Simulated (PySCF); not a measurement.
Gas-phase reaction: 3 (CH3)2NH + NH3 → 4 N + 6 CH4

Energies from PySCF, thermal terms from the rigid-rotor harmonic-oscillator model, ideal gas at 1 bar. † marks an energy on the PBE0/def2-TZVP geometry and frequencies; other levels use their own. MP2 and CCSD(T) freeze the core. Open shells (unrestricted): N (multiplicity 4); the rest are closed-shell singlets. MP2 isn't extrapolated to the basis-set limit; its ΔH°(298 K) is 1393.0 kJ in def2-SVP and 1522.3 kJ in def2-TZVPP. CCSD(T) isn't extrapolated to the basis-set limit; its ΔH°(298 K) is 1309.2 kJ in def2-SVP and 1415.5 kJ in def2-TZVPP. The harmonic model lacks anharmonicity and excited electronic states, which grow with temperature; levels with a mode under 35 cm⁻¹ are left out. Internal rotation in (CH3)2NH is treated as a harmonic vibration of one conformer, which makes the entropy rough.

```tsv
level	ΔE electronic, kJ	ΔH°(298 K), kJ	ΔS°(298 K), J/K	ΔG°(800 K), kJ
CCSD(T)/def2-SVP†	1391	1309	724	721
HF/def2-TZVP†	556	474	724	-114
M06-2X/def2-TZVP†	1638	1556	724	969
MP2/def2-TZVPP†	1604	1522	724	935
PBE/def2-SVP	1830	1755	725	1166
PBE0/def2-QZVP†	1681	1599	724	1012
PBE0/def2-SVP†	1694	1613	724	1025
PBE0/def2-TZVP	1664	1582	724	994
r2SCAN/def2-TZVP†	1582	1500	724	913
LDA/def2-TZVP†	2207	2126	724	1538
```
ΔH° is lowest at HF/def2-TZVP† and highest at LDA/def2-TZVP†. No reference value is set beside these.
